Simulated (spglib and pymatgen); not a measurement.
Space group Pnma (No. 62); a = 6.425 Å, b = 5.121 Å, c = 9.768 Å, α = 90.00°, β = 90.00°, γ = 90.00°

```
atom  site  symmetry       x       y       z
----  ----  --------  ------  ------  ------
Dy      4c       .m.  0.1840  0.2500  0.0519
Dy      4c       .m.  0.0260  0.2500  0.7190
Os      4c       .m.  0.2254  0.2500  0.3643
C       4c       .m.  0.4620  0.2500  0.2422
C       4c       .m.  0.1765  0.7500  0.0519
```

### Question
Decompose the zone-centre vibrations into irreducible representations and say which are IR or Raman active.

### Answer
Point group mmm, 20 atoms in the primitive cell, 60 modes. Γ = 10Ag + 5B1g + 10B2g + 5B3g + 5Au + 10B1u + 5B2u + 10B3u. Acoustic: B1u + B2u + B3u. IR active: 9B1u + 4B2u + 9B3u. Raman active: 10Ag + 5B1g + 10B2g + 5B3g. Silent: 5Au. (Labels as in phonopy's character tables, standard setting.)

Structure: Materials Project mp-1213167, relaxed with DFT. Worked out with spglib and pymatgen to 0.01 Å.
